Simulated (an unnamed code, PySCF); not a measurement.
Molecule: disilene, Si₂H₄, net charge 0, singlet state. 
Coordinates optimised at B3LYP-D3(BJ)/def2-TZVP (unnamed code):
SMILES: [SiH2]=[SiH2]
```xyz
6

Si    -1.0649    -0.0301     0.1741
Si     1.0649     0.0301    -0.1741
H     -1.8845     1.1541    -0.1595
H     -1.7937    -1.3004    -0.0278
H      1.8845    -1.1541     0.1595
H      1.7937     1.3004     0.0278
```

Total electronic energies in hartree. Correlated levels leave the core frozen unless marked. No spin-orbit coupling. Non-relativistic. Basis-set limits of correlation are two-point, X^-3; Hartree-Fock from the larger set.

The Hartree-Fock reference is unstable (checked in the largest basis), which strains HF and MP2. 

```json
[
 {"level": "RI-HF/def2-TZVPP", "program": "unnamed code", "energy (Eh)": "-580.13284"},
 {"level": "RI-HF/def2-QZVPP", "program": "unnamed code", "energy (Eh)": "-580.15030"},
 {"level": "PBE/def2-TZVPD", "program": "unnamed code", "energy (Eh)": "-581.02860"},
 {"level": "PBE-D3(BJ)/def2-TZVPD", "program": "unnamed code + dftd3", "energy (Eh)": "-581.03296"},
 {"level": "PBE0/STO-3G", "program": "unnamed code", "energy (Eh)": "(withheld)"},
 {"level": "MP2/aug-cc-pV(T+d)Z", "program": "unnamed code", "energy (Eh)": "-580.39472"},
 {"level": "SCS-MP2/def2-TZVPPD", "program": "unnamed code", "energy (Eh)": "-580.39685"},
 {"level": "CCSD(T)/cc-pVDZ", "program": "PySCF", "energy (Eh)": "-580.36683"},
 {"level": "CCSD(T)/CBS(cc-pV(T+d)Z,cc-pV(Q+d)Z)", "program": "unnamed code", "energy (Eh)": "-580.4761"}
]
```

**Question.** Some entries are withheld; supply them.

**Answer.** 
- PBE0/STO-3G, energy (Eh): -574.32529
